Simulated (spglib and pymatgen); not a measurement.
Simulated powder pattern, Cu Kα, λ = 1.54184 Å (kinematic, ideal powder, no thermal factors, no anomalous dispersion; the 14 strongest lines at most, above 1 %, up to 2θ = 90°):

```csv
2θ (°),I/Imax (%)
22.73,17
28.48,44
30.04,100
30.39,45
33.14,14
36.16,12
37.87,19
38.29,16
38.56,15
49.31,11
49.76,13
53.79,19
57.01,12
64.46,11
```

### Question
Pick the candidate that matches the pattern.
(A) Zn2CrN3, Cmc2₁ (No. 36), a = 9.5003 Å, b = 5.5355 Å, c = 5.1743 Å, α = β = γ = 90.00°
(B) BaCrN2, Cmce (No. 64), a = 5.8817 Å, b = 11.5220 Å, c = 7.8234 Å, α = β = γ = 90.00°
(C) Cr2GaN, P6₃/mmc (No. 194), a = b = 2.9401 Å, c = 12.2143 Å, α = β = 90.00°, γ = 120.00°
(D) Cr3RhN, Pm-3m (No. 221), a = b = c = 3.8194 Å, α = β = γ = 90.00°

### Answer
B, BaCrN2, Cmce (No. 64), a = 5.8817 Å, b = 11.5220 Å, c = 7.8234 Å, α = β = γ = 90.00°

Other candidates: Cr3RhN, DFT-relaxed, Materials Project mp-21244; Zn2CrN3, DFT-relaxed, Materials Project mp-1029458; Cr2GaN, DFT-relaxed, Materials Project mp-10371.

Structure: Materials Project mp-1029770, relaxed with DFT. Worked out with spglib and pymatgen to 0.01 Å.
